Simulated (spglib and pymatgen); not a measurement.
LiDySe$_{2}$ structure problem

```
CELL_PARAMETERS angstrom
      2.02546     1.16940     6.45869
     -2.02546     1.16940     6.45869
      0.00000    -2.33879     6.45869
ATOMIC_POSITIONS crystal
  Li 0.50000 0.50000 0.50000
  Dy 0.00000 0.00000 0.00000
  Se 0.75091 0.75091 0.75091
  Se 0.24909 0.24909 0.24909
```

### Question
Give the reciprocal lattice vectors (with 2π) and the volume of the Brillouin zone.

### Answer
rows in 1/Å:
```
 1.5511   0.8955   0.3243
-1.5511   0.8955   0.3243
 0.0000  -1.7910   0.3243
```

Zone volume 2.702 Å⁻³.

### Question
Reduce the Γ-centred 13×13×13 Monkhorst–Pack mesh by symmetry and time reversal: how many points are left?

### Answer
231 of 2197.

### Question
Give a standard band path and its points in this reciprocal basis.

### Answer
One answer among several that fit: the path of Hinuma et al. (seekpath, lattice type hR1): Γ–T, T–H_2, H_0–L, L–Γ, Γ–S_0, S_2–F, F–Γ.

```
point      k1       k2      k3
-----  ------  -------  ------
Γ      0.0000   0.0000  0.0000
T      0.5000   0.5000  0.5000
H_2    0.8115   0.1885  0.5000
H_0    0.5000  -0.1885  0.1885
L      0.5000   0.0000  0.0000
S_0    0.3443  -0.3443  0.0000
S_2    0.6557   0.0000  0.3443
F      0.5000   0.0000  0.5000
```

Structure: Materials Project mp-15795, relaxed with DFT. (spglib and pymatgen; tolerance 0.01 Å.)
